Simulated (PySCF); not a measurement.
Gas-phase reaction: GeHCl + Cl₂ = GeCl₃ + H

Energies from PySCF, thermal terms from the rigid-rotor harmonic-oscillator model, ideal gas at 1 bar. † marks an energy on the PBE0/def2-TZVP geometry and frequencies; other levels use their own. MP2 freezes the core. 6-31G* has spherical d functions here. Open shells (unrestricted): GeCl₃ (multiplicity 2), H (multiplicity 2); the rest are closed-shell singlets. Ge: all electrons, no relativistic terms. GeHCl, GeCl₃: computed as isolated molecules; such fragments, hydroxides, amides, oligomers or adducts are transient or little studied in the gas. MP2 isn't extrapolated to the basis-set limit.

```
level            ΔH°(298 K), kJ
---------------  --------------
HF/6-31G*                   [?]
MP2/def2-SVP†              -144
MP2/def2-TZVPP†             [?]
PBE0/def2-SVP†             -117
PBE0/def2-TZVP              -96
```

Q: Some entries are withheld; supply them.

A: 
- HF/6-31G*, ΔH°(298 K), kJ: -166
- MP2/def2-TZVPP†, ΔH°(298 K), kJ: -125
